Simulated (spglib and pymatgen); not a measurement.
## Ba2CdTe3 structure problem

```cif
data_Ba8Cd4Te12
_chemical_formula_sum 'Ba8 Cd4 Te12'
_space_group_name_H-M_alt 'Pnma'
_space_group_IT_number 62
_space_group_name_Hall '-P 2ac 2n'
_cell_length_a 10.01114
_cell_length_b 4.81933
_cell_length_c 19.38173
_cell_angle_alpha 90.000
_cell_angle_beta 90.000
_cell_angle_gamma 90.000
loop_
_space_group_symop_operation_xyz
  'x, y, z'
  '-x, -y, -z'
  '-x+1/2, -y, z+1/2'
  'x+1/2, y, -z+1/2'
  'x+1/2, -y+1/2, -z+1/2'
  '-x+1/2, y+1/2, z+1/2'
  '-x, y+1/2, -z'
  'x, -y+1/2, z'
loop_
_atom_site_label
_atom_site_type_symbol
_atom_site_symmetry_multiplicity
_atom_site_Wyckoff_symbol
_atom_site_fract_x
_atom_site_fract_y
_atom_site_fract_z
_atom_site_occupancy
Ba1 Ba 4 c 0.25345 0.25000 0.46295 1
Ba2 Ba 4 c 0.07364 0.75000 0.21456 1
Cd1 Cd 4 c 0.36952 0.25000 0.13592 1
Te1 Te 4 c 0.11321 0.25000 0.07173 1
Te2 Te 4 c 0.01174 0.75000 0.40320 1
Te3 Te 4 c 0.30783 0.25000 0.27972 1
```

Task: Which lines does a powder of this crystal give with Co Kα radiation (λ = 1.79026 Å)?

Result: Simulated powder pattern, Co Kα, λ = 1.79026 Å (kinematic, ideal powder, no thermal factors, no anomalous dispersion; the 30 strongest lines at most, above 1 %, up to 2θ = 90°):

```tsv
2θ (°)	d (Å)	I/Imax (%)	hkl
14.77	6.963	15	(102)
26.80	3.863	21	(013)
28.67	3.615	47	(105)
29.80	3.481	26	(204)
29.88	3.472	31	(210)
30.37	3.417	100	(211)
31.79	3.268	79	(212)
32.14	3.234	80	(114)
32.18	3.230	17	(006)
32.96	3.155	40	(302)
33.86	3.074	25	(106)
33.96	3.065	20	(205)
36.06	2.892	78	(115)
38.48	2.716	57	(311)
39.20	2.669	27	(107)
40.50	2.586	27	(215)
42.28	2.482	25	(401)
43.61	2.410	75	(020)
45.09	2.335	15	(117)
45.37	2.321	21	(306)
49.68	2.131	15	(307)
50.45	2.100	22	(413)
50.69	2.091	31	(316)
53.03	2.005	17	(125)
55.73	1.915	18	(322)
60.07	1.788	16	(127)
62.22	1.733	14	(417)
62.36	1.729	16	(421)
64.75	1.672	15	(326)
71.52	1.532	19	(613)
```

Coordinates from mp-16904 of the Materials Project (computed, not measured). By spglib and pymatgen, symprec 0.01 Å.
